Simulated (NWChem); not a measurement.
Isomers of C$_{3}$H$_{6}$OSi, each optimised at B3LYP/6-31G* with NWChem, gas phase unless a solvent is named. Flexible species stand in one conformer each, which need not be the lowest. Pople sets run with spherical d functions. Relative energies count from the lowest isomer at each level and are electronic, without zero-point energy, on those geometries.

A: C([SiH2]O)C#C
B: C1=C[SiH2]CO1
C: C[Si@H]1C=CO1

Which isomer is lowest, and do the levels agree? Levels: B3LYP/6-31G*; PBE/def2-SVP; B3LYP/def2-SVP; TPSSh/def2-SVP; r2SCAN/def2-SVP; M06-2X/def2-SVP; CAM-B3LYP/def2-SVP.

All put C lowest.
```csv
quantity,A,B,C
"relative energy, B3LYP/6-31G* (kcal/mol)",16.5,15.6,0.0
"relative energy, PBE/def2-SVP (kcal/mol)",17.5,14.4,0.0
"relative energy, B3LYP/def2-SVP (kcal/mol)",12.0,14.8,0.0
"relative energy, TPSSh/def2-SVP (kcal/mol)",16.9,13.9,0.0
"relative energy, r2SCAN/def2-SVP (kcal/mol)",16.0,15.5,0.0
"relative energy, M06-2X/def2-SVP (kcal/mol)",11.2,16.3,0.0
"relative energy, CAM-B3LYP/def2-SVP (kcal/mol)",13.0,14.8,0.0
```
